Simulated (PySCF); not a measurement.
CH3BrSi, SMILES `C=[SiH]Br`, neutral singlet in the gas phase. 

Cartesian coordinates (Å):
```xyz
6

C     -0.9190     0.1416    -0.3822
Si     0.6437     0.0649     0.2568
Br     1.6474    -1.8084     0.7898
H     -1.5317    -0.7298    -0.5727
H     -1.3506     1.1070    -0.6222
H      1.5102     1.2246     0.5305
```
Charge 0, multiplicity 1.

All levels are single points at this geometry (PBE0-D3(BJ)/def2-TZVP); Pople sets use spherical d functions. Orbital energies aren't observables, and empty levels follow the basis.

B3LYP/6-31G* in PySCF gives gap (eV) = 5.30.

Problem. Estimate the gap (eV) from each of these levels: PBE0-D3(BJ)/def2-TZVP in PySCF; B3LYP/3-21G in PySCF; B3LYP/6-311+G** (LANL2DZ on Br) in PySCF; BP86/6-31G* in PySCF; M06-2X/6-31G* in PySCF; SVWN5/6-31G* in PySCF; HF/6-31G* in PySCF; HF/STO-3G in PySCF.

Solution. 
| level | gap (eV) |
|---|---|
| PBE0-D3(BJ)/def2-TZVP in PySCF | 5.45 |
| B3LYP/3-21G in PySCF | 5.45 |
| B3LYP/6-311+G** (LANL2DZ on Br) in PySCF | 5.14 |
| BP86/6-31G* in PySCF | 3.84 |
| M06-2X/6-31G* in PySCF | 7.49 |
| SVWN5/6-31G* in PySCF | 3.80 |
| HF/6-31G* in PySCF | 11.15 |
| HF/STO-3G in PySCF | 13.08 |
